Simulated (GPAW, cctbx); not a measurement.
## Bonding in AlOs as X-rays see it

Aim: compute the bonding part of the density of AlOs, find which reflections carry it, and see how it biases an ordinary refinement.

The structure was built from the caesium chloride structure type, with a starting volume within about 10 % of a database entry's, and then relaxed; it need not be the stable form. All numbers below are calculated.

## 1. Relax the structure

The density hangs on the geometry, so cell and atoms are relaxed first, with the symmetry held. The cutoff is set higher than for the density because stress converges slowly with plane waves.

Settings: GPAW 26.7.0, PBE, 570 eV, 6×6×6 k-points, Fermi–Dirac width 0.1 eV, BFGS to 0.03 eV/Å.

```text
cell
1.0
     3.066002296    0.000000000    0.000000000
     0.000000000    3.066002296    0.000000000
     0.000000000    0.000000000    3.066002296
Al Os
1 1
Direct
0.000000000 0.000000000 0.000000000
0.500000000 0.500000000 0.500000000
```

```console
$ OMP_NUM_THREADS=1 mpirun -n 4 gpaw python run.py > gpaw.log
```

```text
BFGS:    0      -15.641659        0.906156
BFGS:    1      -15.669871        0.548868
BFGS:    2      -15.685229        0.035379
BFGS:    3      -15.685313        0.000546
cell  3.0179 3.0179 3.0179  90.00 90.00 90.00
volume 27.486 A^3, largest force 0.000 eV/A, largest stress 0.01 GPa
```

After 3 steps the volume has changed by -4.6 % and the energy by -0.044 eV; the largest stress left is 0.01 GPa. It took 8.3 s on 4 cores of Arm Neoverse V2 (shared host), peak memory 0.67 GiB.

Relaxed structure: Pm-3m (no. 221), a = 3.0179 Å, b = 3.0179 Å, c = 3.0179 Å, α = 90.00°, β = 90.00°, γ = 90.00°.

```csv
atom,mult.,x,y,z
Os1,1,1/2,1/2,1/2
Al1,1,0,0,0
```

## 2. The all-electron density

X-rays see the whole electron density, so the PAW density is rebuilt with its core regions. Subtracting spherical free atoms from the same code cancels the cores and leaves the deformation density Δρ, the part due to bonding.

Settings: PBE, 450 eV, 8×8×8 k-points, Fermi–Dirac width 0.1 eV; primitive cell of 2 atoms.

```console
$ OMP_NUM_THREADS=1 mpirun -n 4 gpaw python run.py > gpaw.log
```

```text
|iter:   1|       0s |  -15.584596 | +0.32 |       |
|iter:   2|       0s |  -15.575026 | -2.29 | -1.26 |
|iter:   3|       1s |  -15.558703 | -2.20 | -1.30 |
...
|iter:   7|       1s |  -15.572195c| -5.98 | -3.95 |
|iter:   8|       1s |  -15.572198c| -6.64 | -4.11c|
|iter:   9|       1s |  -15.572198c| -7.85c| -5.38c|
```

```text
grid (30, 30, 30)  electrons 89.000  moved by bonding 0.389 e
deformation density beyond 0.5 A of the nuclei: max 0.120, min -0.257 e/A^3
atom        x       y       z   Voronoi charge  moment
Os1    0.5000  0.5000  0.5000     -0.068       0.00
Al2    0.0000  0.0000  0.0000      0.068       0.00
mean inner potential of superposed free atoms 30.709 V
total magnetic moment 0.000 muB
```

Deformation density in a plane through the shortest contact of the Os atom at the origin, in 0.01 e/Å³ (clipped at ±99); x from -1.6 to 4.2 Å, y from 2.4 down to -2.4 Å:

```text
  .  10   5   4  -2  -5   .   .  -6   0   4   7   .   .   .  10
-15 -15  -1   3  -1  -6  -5  -6  -6   0   2   0   5   3 -25  -6
 -4  -7   1   3   2   0  -3  -4  -3   0   2   2   4   3  -8  -3
  2   3   3   1   2   4   3   1   0   0   0   2   3   3   2   3
  2   3  -2 -10   0   6   1   2   1  -3  -5  -4  -2   1   3   2
  0   3  -2 -20   .   4   1   2   1  -5  -6   .  -6  -3   3   1
  0   4   7   .   .   .  10   4   2  -5   .   .   .  -4   3   4
  0   3   1   4   . -23  -4   2   2  -4  -5   .  -7  -3   2   2
  0   2   1   4   4 -10  -4   3   3   0  -3  -5  -5  -1   1   2
  0   1   2   4   3   1   3   3   2   3   3   1   0   0   0   1
 -2  -4  -3  -1   2   3   2  -5  -7   5   3   2   2   0  -3  -4
 -4  -7  -5  -6  -2   3   1 -10 -22   9   3   0   2  -1  -7  -5
 -5   .   .   .  -4   3   4  11   .   .  10   5   4  -2  -5   .
```

Atoms in or within 0.15 Å of the plane: Os (0.0, 0.0), Al (2.6, 0.0) Å. Dots mark points within about 0.45 Å of a nucleus; large values next to them are atomic features.

Os gains most (-0.07 e) and Al loses most (+0.07 e), as electronegativity suggests. Along the shortest contact from the Os atom at the map's origin, Os–Al at 2.61 Å, Δρ is +0.04 e/Å³ at the midpoint and highest, +0.12, 0.57 Å from Os (points within 0.5 Å of a nucleus left out): little piles up between the atoms, as is usual in a metallic crystal, which this run finds. At the midpoints of other shortest contacts it is +0.03 (Os–Os, 3.02 Å) and 0.00 (Al–Al, 3.02 Å) e/Å³. Point values carry grid noise of about 0.01 e/Å³. The run needed 9 iterations, 4.1 s.

## 3. Structure factors

The Fourier components of Δρ, added to those of the free atoms, give the static X-ray structure factors; the Mott–Bethe relation turns them into the Fourier components V of the potential that fast electrons feel.

```text
static structure factors of the conventional cell: F in electrons, V (Mott-Bethe) in volts
   h  k  l      d  |F| table  |F| free   |F| DFT   change   |V| free  |V| DFT  change %
   0  1  0  3.0179    57.120    57.083    57.140    0.057     8.987    8.901     -1.0
   0  1  1  2.1340    70.351    70.276    70.111   -0.164    14.219   14.344      0.9
   1  1  1  1.7424    49.928    49.836    49.823   -0.013     6.665    6.671      0.1
   0  2  0  1.5090    62.466    62.347    62.241   -0.106    10.120   10.160      0.4
   0  2  1  1.3496    45.327    45.286    45.265   -0.021     5.381    5.387      0.1
   1  2  1  1.2321    56.948    56.892    56.966    0.073     8.127    8.109     -0.2
   0  2  2  1.0670    52.700    52.680    52.749    0.069     6.895    6.882     -0.2
   1  2  2  1.0060    39.461    39.479    39.499    0.021     3.969    3.966     -0.1
   0  3  0  1.0060    39.461    39.479    39.351   -0.128     3.969    3.991      0.5
   0  3  1  0.9543    49.287    49.261    49.216   -0.045     6.035    6.042      0.1
   1  3  1  0.9099    37.426    37.417    37.375   -0.042     3.532    3.538      0.2
```

The largest X-ray change is -0.16 e on 011, 0.2 % of |F|. For electrons V goes as (Z − F)/g², so a change of F counts against Z − F, which is small at low angle and wherever the atoms' terms cancel: |V| of 010 moves by -1.0 % (8.99 to 8.90 V) against +0.1 % in |F|. The last three rows still change by up to 0.13 e, so the effect has not died out in this range. The tabulated Hartree–Fock atoms differ from the free DFT atoms by up to 0.12 e, so the choice of reference atom matters too.

## 4. Which functional?

The same geometry is run with other functionals, to see whether the bonding signal is larger than the spread between approximations. Free atoms are LDA for LDA and PBE otherwise; meta-GGAs and hybrids keep PBE cores. Any other changed setting is in the row's label.

```
                    run  ΔF 011 (e)  ΔF 030 (e)  ΔF 020 (e)  q(Os) (e)  moved (e)   time
                    PBE      -0.164      -0.128      -0.106     -0.068      0.389  4.1 s
                    LDA      -0.161      -0.123      -0.112     -0.079      0.382  4.3 s
                   RPBE      -0.166      -0.135      -0.101     -0.073      0.399  4.1 s
                 r2SCAN      -0.162      -0.147      -0.108     -0.088      0.417  6.5 s
             PBE 300 eV      -0.168      -0.123      -0.106     -0.067      0.391  3.8 s
             PBE 650 eV      -0.164      -0.128      -0.106     -0.068      0.390  5.3 s
              PBE 3×3×3      -0.181      -0.093      -0.083     -0.070      0.375  3.3 s
PBE width 1.2 (unsound)      -0.148      -0.083      -0.074     -0.053      0.324  4.1 s
```

At the base's settings ΔF(011) spans -0.166 to -0.161 e, a spread of 3 % of the PBE value; over the three listed reflections the spread is at most 19 %, so sign and size hold across the functionals. The run marked unsound (smearing far too wide) misses ΔF(011) by 0.016 e. Times are from shared hosts.

## 5. What a spherical-atom refinement makes of it

Routine crystallography fits spherical atoms. To see the bias, intensities are simulated from tabulated atoms plus the DFT change ΔF, so that bonding alone can misfit (924 reflections of the full sphere, merged to the counts below, to 0.5 Å, 1 % proportional noise plus counting noise, assumed isotropic U as listed, Δρ smeared by the mean U) and refined with cctbx over different ranges.

| range | data | R1 | GooF | U Os1 (true 0.0063) | U Al1 (true 0.0118) | largest shift (Å) | Δρ max, min (e/Å³) |
| --- | --- | --- | --- | --- | --- | --- | --- |
| all data | 41 | 0.0017 | 1.14 | 0.0063 | 0.0117 | 0.0000 | 0.26, -0.36 |
| low resolution, d > 0.84 | 12 | 0.0020 | 1.27 | 0.0062 | 0.0115 | 0.0000 | 0.27, -0.08 |
| high order, d < 0.75 | 26 | 0.0017 | 1.14 | 0.0063 | 0.0118 | 0.0000 | 0.13, -0.21 |
| occupancies free, d > 0.7 | 19 | 0.0017 | 1.06 | 0.0063 | 0.0116 | 0.0000 | 0.28, -0.16 |

With all data GooF is 1.14, so at this noise the bonding hardly shows; the top residual peak, near noise level, lies 1.51 Å from Os and 1.51 Å from Os, between them. No U is off by more than 3 s.u. at low resolution. Symmetry fixes every coordinate, so the shifts are zero by construction. With Os1 held at 1 and the scale free, the other occupancies refine to Al1 0.999(0.008), within three s.u. of full.

## 6. Answer

Bonding moves 0.39 e in the primitive cell of AlOs and changes the structure factors of the conventional cell in the table above by at most 0.16 e (011, 0.2 %), and among reflections above 2 % of the strongest by up to 0.3 % (030). The shortest bond, Os–Al, has Δρ = +0.04 e/Å³ at its midpoint, with no localised bond charge. At the base's settings ΔF(011) spans -0.166 to -0.161 e, a spread of 3 % of the PBE value; over the three listed reflections the spread is at most 19 %, so sign and size hold across the functionals. With all data GooF is 1.14, so at this noise the bonding hardly shows. Limits: static density, frozen cores, no spin–orbit coupling.

[Outputs are excerpts: Python notices, other lines and further rows are left out; steps that failed or that the build refused (PBEsol, TPSS) are not shown.]

[Logs are printed without paths, hosts, clocks, repeated set-up lines and the standing remarks that a program may print on its own settings, such as how far it seeks lower states.]
